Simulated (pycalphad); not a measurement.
Source of the numbers: pycalphad with the COST 507 light-alloy database (1999); pressure 1 atm. The database dates from 1999; later assessments differ in places, in temperatures and in the compounds included. Phase fractions are per mole of atoms. Diffusion is slow at the low end, where real alloys seldom reach equilibrium.

Q: Give the equilibrium state of Ti-84.1Ta (at.%) at 377 °C.

A: bcc, fraction 0.982, with 85.6 Ta at.%; hcp, fraction 0.018, with 1.6 Ta at.%.

Q: Give the equilibrium state of Ti-84.1Ta (at.%) at 2627 °C.

A: 
```
T = 2900.00 K, P = 101325 Pa, N = 1 mol of atoms
G = -236591 J/mol, H = 90867 J/mol, S = 112.92 J/(mol K)  (SER reference)
chemical potentials (J/mol): Ti -257276, Ta -232680
phase             fraction      x(Ti)      x(Ta)
BCC_A2              0.7308     0.1275     0.8725
LIQUID              0.2692     0.2444     0.7556
```

BCC_A2 is bcc.
